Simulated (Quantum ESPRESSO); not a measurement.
## CsGaH₄: field gradients at the nuclei

```xyz
12
Lattice="5.5646 0.0000 0.0000 0.0000 5.5646 0.0000 0.0000 0.0000 7.7742" Properties=species:S:1:pos:R:3 pbc="T T T"
Cs     2.7823     2.7823     0.0000
Cs     0.0000     0.0000     3.8871
Ga     0.0000     0.0000     0.0000
Ga     2.7823     2.7823     3.8871
H      0.0000     4.2660     6.8583
H      4.0809     2.7823     2.9712
H      0.0000     1.2986     6.8583
H      1.4837     2.7823     2.9712
H      2.7823     4.0809     4.8030
H      1.2986     0.0000     0.9159
H      2.7823     1.4837     4.8030
H      4.2660     0.0000     0.9159
```
The cell comes from the Materials Project (a computed structure). It is CsGaH4 in P4₂/nmc; whether this form has been observed was not checked. Stability against distortions was not tested. Forces on the atoms reach 0.11 eV/Å at this level.

Computed: field gradients by a PBE PAW density (pw.x of a modified build of Quantum ESPRESSO, JTH datasets) with the all-electron reconstruction of Petrilli and co-workers, 30 Ha, k-mesh 4×4×3 through Γ.

```json
[
 {"site": "Cs (atoms 1, 2)", "site symmetry": "-4m2", "Vzz (10²¹ V/m²)": "-0.66", "η_Q": "0.00", "∣C_Q∣ (MHz)": "0.055 (¹³³Cs)"},
 {"site": "Ga (atoms 3, 4)", "site symmetry": "-4m2", "Vzz (10²¹ V/m²)": "under 0.2", "η_Q": "–", "∣C_Q∣ (MHz)": "under 0.80 (⁶⁹Ga)"},
 {"site": "H (atoms 5, 6, 7, 8, 9, 10, …)", "site symmetry": "m", "Vzz (10²¹ V/m²)": "0.96", "η_Q": "0.00", "∣C_Q∣ (MHz)": "0.067 (²H)"}
]
```

Quadrupole moments taken as inputs (sizes, barn, from the tables of PySCF and pymatgen): ¹³³Cs 0.00343, ⁶⁹Ga 0.171, ²H 0.00286.

Principal values are ordered |Vxx| ≤ |Vyy| ≤ |Vzz|, η = (Vxx − Vyy)/Vzz, and C_Q = eQVzz/h is given by its size. Cores are frozen. Against all-electron runs on small test molecules, this scheme's |Vzz| missed by −3 to +1 % on H. Cs had no test against all-electron runs. Spin–orbit coupling is left out, a limit on Cs.
